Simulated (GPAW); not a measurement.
# Functionals side by side, with their cost (level): PtF4 (P1, 10 atoms in the cell)

Cell: a = 5.6042 Å, b = 5.6042 Å, c = 5.6905 Å, α = 106.28°, β = 106.28°, γ = 115.51°.

Program: GPAW, GPAW PAW datasets PBEsol (made by gpaw-setup); each row names its functional.

Base settings: mode = pw; ecut = 950 eV; xc = PBEsol; kpts = 3 3 3; mesh shift (steps) = 0.5 0.5 0.5; occupations.name = fixed-uniform; nbands = -8; convergence.bands = -6; symmetry.symmorphic = false; symmetry.tolerance = 0.0005.

Differences are taken from r2SCAN (potentials: GPAW PAW datasets PBE (gpaw-data 1.0.1)), a reference of convenience: it is no measurement, and no ranking of the functionals follows. Where a row names another cutoff or potentials, its difference holds that change too.

Core times come from one kind of shared machine and are given to one figure; runs under 30 s give none.

The starting cell comes from a database of computed structures (which also holds hypothetical and non-ambient phases and stackings), without a prior relaxation at this level. Spin-orbit coupling is off. In the base run, forces exceed 1 eV/Å.

| level | gap on the mesh less reference (eV) | largest difference in the force on any atom (eV/Å) | core time / reference (rough) |
|---|---|---|---|
| LDA (Perdew-Wang 92) (potentials: GPAW PAW datasets LDA (gpaw-data 1.0.1)) | -0.541 | 0.805 | 0.4 |
| BLYP (potentials: GPAW PAW datasets BLYP (made by gpaw-setup)) | -0.389 | 0.596 | 0.4 |
| vdW-DF2 (potentials: GPAW PAW datasets PBE (gpaw-data 1.0.1)) | -0.317 | 1.556 | 0.5 |
| vdW-DF-cx (potentials: GPAW PAW datasets PBE (gpaw-data 1.0.1)) | -0.434 | 0.409 | 0.4 |
| PBEsol | -0.479 | 0.175 | 0.4 |
| r2SCAN (potentials: GPAW PAW datasets PBE (gpaw-data 1.0.1)) | 0.000 | 0.000 | 1 |

Left out of this page: 3 runs of the series held back from this collection.
